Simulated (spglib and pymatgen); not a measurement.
A powder of CsPrS$_{2}$ is hexagonal.

Simulated powder pattern, Co Kα, λ = 1.79026 Å (kinematic, ideal powder, no thermal factors, no anomalous dispersion; the 18 strongest lines at most, above 1 %, up to 2θ = 90°):

```tsv
2θ (°)	I/Imax (%)
25.50	35
28.79	20
30.90	100
34.14	61
38.28	15
43.09	12
48.45	44
49.66	41
52.39	7.8
56.64	25
59.64	16
61.64	11
67.09	7.4
71.90	14
74.12	7.2
75.07	17
81.21	14
82.97	9.5
```

Assign Miller indices and find the cell.

Centring P, a = 4.264 Å, b = 4.264 Å, c = 16.224 Å, α = 90.00°, β = 90.00°, γ = 120.00°. Lines: 25.50° (0004), 28.79° (1 0 -1 1), 30.90° (1 0 -1 2), 34.14° (1 0 -1 3), 38.28° (1 0 -1 4), 43.09° (1 0 -1 5), 48.45° (1 0 -1 6), 49.66° (1 1 -2 0), 52.39° (0008), 56.64° (1 1 -2 4), 59.64° (2 0 -2 2), 61.64° (2 0 -2 3), 67.09° (1 0 -1 9), 71.90° (2 0 -2 6), 74.12° (1 0 -1 10), 75.07° (1 1 -2 8), 81.21° (2 1 -3 2), 82.97° (2 1 -3 3). The structure behind the pattern has space group P6₃/mmc (No. 194); the lines alone need not fix it.

Coordinates from mp-9037 of the Materials Project (computed, not measured). By spglib and pymatgen, symprec 0.01 Å.
